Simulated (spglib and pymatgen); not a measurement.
Space group P-62m (No. 189); a = b = 7.501 Å, c = 4.018 Å, α = β = 90.00°, γ = 120.00°

| atom | site | symmetry | x | y | z |
|---|---|---|---|---|---|
| Sm | 3g | m2m | 0.4102 | 0.4102 | 0.5000 |
| Sn | 3f | m2m | 0.0000 | 0.2544 | 0.0000 |
| Rh | 2c | -6.. | 0.3333 | 0.6667 | 0.0000 |
| Rh | 1b | -62m | 0.0000 | 0.0000 | 0.5000 |

In a 2×2×2 supercell of the conventional cell, repeated periodically, the Rh atom at (0.0000, 0.0000, 0.5000) of the first cell is removed; no atom relaxes.

Question: Give the symmetry of the changed crystal and its independent sites.

Answer: Hexagonal, point group -6m2 (order 12, from 12), Pearson symbol hP71. Geometry alone; nothing is said of energy. Sites in one of the equivalent settings:

Space group P-62m (No. 189); a = 15.002 Å, b = 15.002 Å, c = 8.037 Å, α = 90.00°, β = 90.00°, γ = 120.00°

```
atom  site  symmetry       x       y       z
----  ----  --------  ------  ------  ------
Sm      3f       m2m  0.2051  0.2051  0.0000
Sm      3g       m2m  0.2051  0.2051  0.5000
Sm      6j       m..  0.2949  0.5000  0.0000
Sm      6k       m..  0.2949  0.5000  0.5000
Sm      3f       m2m  0.0000  0.2949  0.0000
Sm      3g       m2m  0.7051  0.7051  0.5000
Sn      6i       ..m  0.3728  0.3728  0.2500
Sn     12l         1  0.1272  0.5000  0.2500
Sn      6i       ..m  0.8728  0.8728  0.2500
Rh     12l         1  0.1667  0.3333  0.2500
Rh      4h       3..  0.3333  0.6667  0.2500
Rh      1b      -62m  0.0000  0.0000  0.5000
Rh      3f       m2m  0.0000  0.5000  0.0000
Rh      3g       m2m  0.5000  0.5000  0.5000
```

Structure: Materials Project mp-1080129, relaxed with DFT. Worked out with spglib and pymatgen to 0.01 Å.
